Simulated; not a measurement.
Species: NO2, charge 1, multiplicity 1. It need not be the lowest isomer of its formula. 
Structure (B3LYP-D3(BJ)/def2-TZVP minimum search):
```xyz
3

N      0.0000     0.0000     0.0000
O      0.0000     0.0000     1.1154
O      0.0000     0.0000    -1.1154
```
Charge +1, spin multiplicity 1.

Basis-set convergence of Hartree-Fock and CCSD(T) correlation energies (hartree) with the program. Valence correlation only, unless marked. Spin-orbit coupling is left out. No relativistic terms.

```json
[
 {"basis": "cc-pVDZ", "functions": "42", "E(HF)": "-203.70039", "E(corr, CCSD(T))": "-0.57161"},
 {"basis": "cc-pVTZ", "functions": "90", "E(HF)": "-203.76541", "E(corr, CCSD(T))": "-0.69354"},
 {"basis": "cc-pVQZ", "functions": "165", "E(HF)": "-203.78093", "E(corr, CCSD(T))": "-0.73601"}
]
```

Extrapolating the two largest sets (X = 3 and 4) as X^-3: E(corr) = (64·(-0.73601) - 27·(-0.69354))/37 = -0.7670 Eh, an estimate of the basis-set limit. The largest set recovers 96.0 % of it, the smallest 74.5 %.
